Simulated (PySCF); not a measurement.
Gas-phase reaction: 3 H₃SiN(CH₃)₂ → 2 CN + 3 SiH₄ + (CH₃)₂NH + 2 CH₄

Energies from PySCF, thermal terms from the rigid-rotor harmonic-oscillator model, ideal gas at 1 bar. † marks an energy on the PBE0/def2-TZVP geometry and frequencies; other levels use their own. Open shells (unrestricted): CN (multiplicity 2); the rest are closed-shell singlets.

M06-2X/def2-TZVP† gives ΔH°(298 K) = 957 kJ.

**Question.** What do BLYP/def2-TZVP†, PBE0/def2-SVP†, PBE/def2-SVP give?

**Answer.** BLYP/def2-TZVP†: 730 kJ; PBE0/def2-SVP†: 980 kJ; PBE/def2-SVP: 912 kJ. For scale, ΔH°(298 K) is 957 kJ at this level, 950 kJ at ωB97M-V/def2-TZVP†, and runs from 730 to 1153 kJ over the 14 levels computed.
